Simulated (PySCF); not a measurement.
Input file for PySCF: R-B3LYP/3-21G on CH4BBrO (SMILES COBBr), a point of a torsion scan.

```python
from pyscf import gto, scf, dft, mp
from pyscf.data.elements import chemcore

mol = gto.M(
    atom='''
    C    -1.20790971    0.07368802    0.12303594
    O     0.10444813    0.01775539   -0.37413126
    B     1.28428959   -0.13525109    0.17686115
    Br    1.69986537   -1.68025598    1.21152364
    H    -1.40769797    1.09190629    0.46390809
    H    -1.35587951   -0.62873816    0.95130181
    H    -1.88994205   -0.17707390   -0.69048630
    H     2.19005099    0.49887558   -0.22081135
    ''',
    basis='3-21g',
    charge=0, spin=0, verbose=3, max_memory=1800)
mf = dft.RKS(mol, xc='b3lyp')
mf.conv_tol = 1e-8
mf.max_cycle = 100
mf.kernel()
if not mf.converged:
    mf = mf.newton().run(mf.mo_coeff, mf.mo_occ)
```

Q: Predict the final total energy.

A: -2701.6667 hartree.
